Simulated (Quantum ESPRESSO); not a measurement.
**An isovalent swap in CsLiCl2: field gradients**

Host, cell and atoms relaxed with PBE and no dispersion term (field gradients by PBE PAW (JTH datasets; density from pw.x of a modified build of Quantum ESPRESSO, gradients reconstructed from it by a script), 25 Ha, k-mesh 5×5×3 through Γ):

```json
[
 {"site": "Cs (atoms 1, 2)", "site symmetry": "4mm", "Vzz (10²¹ V/m²)": "3.90", "η_Q": "0.00", "∣C_Q∣ (MHz)": "0.32 (¹³³Cs)"},
 {"site": "Li (atoms 3, 4)", "site symmetry": "4mm", "Vzz (10²¹ V/m²)": "under 0.2", "η_Q": "–", "∣C_Q∣ (MHz)": "under 0.19 (⁷Li)"},
 {"site": "Cl1 (atoms 5, 6)", "site symmetry": "4mm", "Vzz (10²¹ V/m²)": "2.08", "η_Q": "0.00", "∣C_Q∣ (MHz)": "4.11 (³⁵Cl)"},
 {"site": "Cl2 (atoms 7, 8)", "site symmetry": "-4m2", "Vzz (10²¹ V/m²)": "-1.25", "η_Q": "0.00", "∣C_Q∣ (MHz)": "2.47 (³⁵Cl)"}
]
```

Its cell: a = b = 4.9473 Å, c = 9.6496 Å, α = β = γ = 90.00°.

Changed cell (atom 5 is the new one; 25 Ha, k-mesh 5×5×3 through Γ):

```
Cs2Li2Cl3F
1.0
    4.86870     0.00000     0.00000
    0.00000     4.86870     0.00000
    0.00000     0.00000     9.13758
Cs Li F Cl
2 2 1 3
Direct
  0.00000   0.50000   0.32234
  0.50000   0.00000   0.69985
  0.50000   0.00000   0.07796
  0.00000   0.50000   0.88704
  0.00000   0.50000   0.69008
  0.50000   0.00000   0.33498
  0.00000   0.00000   0.99388
  0.50000   0.50000   0.99388
```
The cell was made here from a computed Materials Project entry: one of 4 Cl replaced by F, cell and atoms relaxed (PBE without dispersion, pw.x of Quantum ESPRESSO, symmetry kept). The parent is CsLiCl2 in P4/nmm; whether this form has been observed was not checked. The swapped cell is a model, not a known phase. Stability against distortions was not tested.

Quadrupole moments taken as inputs (sizes, barn, from the tables of PySCF and pymatgen): ¹³³Cs 0.00343, ⁷Li 0.0401, ³⁵Cl 0.0817.

Principal values are ordered |Vxx| ≤ |Vyy| ≤ |Vzz|, η = (Vxx − Vyy)/Vzz, and C_Q = eQVzz/h is given by its size. Cores are frozen. Against all-electron runs on small test molecules, this scheme's |Vzz| missed by +6 % on Li, −6 to +4 % (−29 % in KF) on F, −3 to −9 % on Cl. Cs had no test against all-electron runs. Spin–orbit coupling is left out, a limit on Cs.

Task: What do the sites of the changed cell show?

Result: 
```csv
site,distance to atom 5 (Å),Vzz (10²¹ V/m²),η_Q,∣C_Q∣ (MHz)
Cs1 (atom 1),3.36,3.70,0.00,0.31
Cs2 (atom 2),3.44,-1.46,0.00,0.12
Li1 (atom 3),4.94,under 0.2,–,under 0.19
Li2 (atom 4),1.80,-0.26,0.00,0.25
F (atom 5),–,0.43,0.00,–
Cl1 (atom 6),4.73,1.72,0.00,3.39
"Cl2 (atoms 7, 8)",3.69,1.06,0.40,2.09
```
The swap repeats in every cell, so this is an ordered compound and not a dilute impurity.
